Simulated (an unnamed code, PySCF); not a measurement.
Molecule: bromo(trihydroxy)silane, sum formula H₃SiO₃Br (charge 0, singlet). SMILES: [Si](Br)(O)(O)O
Structure (B3LYP-D3(BJ)/def2-TZVP (unnamed code) minimum search):
```xyz
8

Si     0.2120    -0.2105    -0.8024
Br    -0.3440     0.3416     1.3022
O      0.9340     1.0566    -1.5165
O     -1.1300    -0.6090    -1.6250
O      1.2306    -1.4746    -0.7742
H      0.4831     1.9049    -1.5170
H     -1.7120    -1.2813    -1.2612
H      2.0259    -1.4149    -0.2386
```
Charge 0, spin multiplicity 1.

Wanted: vertical ionisation energy (to the doublet state of charge +1; each state is the SCF solution reached for its spin; the molecule has degenerate orbitals, so one determinant may break the symmetry), in eV. Correlated levels leave the core frozen unless marked. Open shells are spin-unrestricted. Spin-orbit coupling is left out. Frozen are the shells of the preceding noble gas and the d and f shells that filled before the atom's block. No relativistic terms. Basis-set limits of correlation are two-point, X^-3; Hartree-Fock from the larger set. The bracket is a focal-point correction in the basis named.

```json
[
 {"level": "HF/def2-SVPD", "program": "unnamed code", "vertical ionisation energy (eV)": "10.33"},
 {"level": "HF/def2-TZVPPD", "program": "unnamed code", "vertical ionisation energy (eV)": "10.22"},
 {"level": "PBE/def2-TZVPD", "program": "unnamed code", "vertical ionisation energy (eV)": "10.39"},
 {"level": "r2SCAN/def2-TZVPD", "program": "unnamed code", "vertical ionisation energy (eV)": "10.65"},
 {"level": "B3LYP/def2-TZVPD", "program": "unnamed code", "vertical ionisation energy (eV)": "10.84"},
 {"level": "PBE0/def2-TZVPD", "program": "unnamed code", "vertical ionisation energy (eV)": "10.87"},
 {"level": "BHLYP/def2-TZVPD", "program": "unnamed code", "vertical ionisation energy (eV)": "11.02"},
 {"level": "CAM-B3LYP/def2-TZVPD", "program": "unnamed code", "vertical ionisation energy (eV)": "11.06"},
 {"level": "wB97X-V/def2-TZVPD", "program": "unnamed code", "vertical ionisation energy (eV)": "11.08"},
 {"level": "RI-MP2/def2-TZVPPD", "program": "unnamed code", "vertical ionisation energy (eV)": "11.11"},
 {"level": "RI-MP2/def2-QZVPPD", "program": "unnamed code", "vertical ionisation energy (eV)": "11.21"},
 {"level": "RI-MP2/CBS(def2-TZVPPD,def2-QZVPPD)", "program": "unnamed code", "vertical ionisation energy (eV)": "11.29"},
 {"level": "SCS-MP2/def2-TZVPPD", "program": "unnamed code", "vertical ionisation energy (eV)": "11.04"},
 {"level": "CCSD/def2-TZVPPD", "program": "unnamed code", "vertical ionisation energy (eV)": "10.99"},
 {"level": "RI-MP2/CBS(def2-TZVPPD,def2-QZVPPD)+[CCSD(T)-MP2]/def2-TZVPPD", "program": "unnamed code", "vertical ionisation energy (eV)": "11.18"}
]
```

For comparison, minus the highest occupied orbital energy (PySCF): 11.64 eV at HF/def2-TZVPD, 7.36 eV at SVWN5/def2-TZVPD, 9.84 eV at M06-2X/def2-TZVPD.
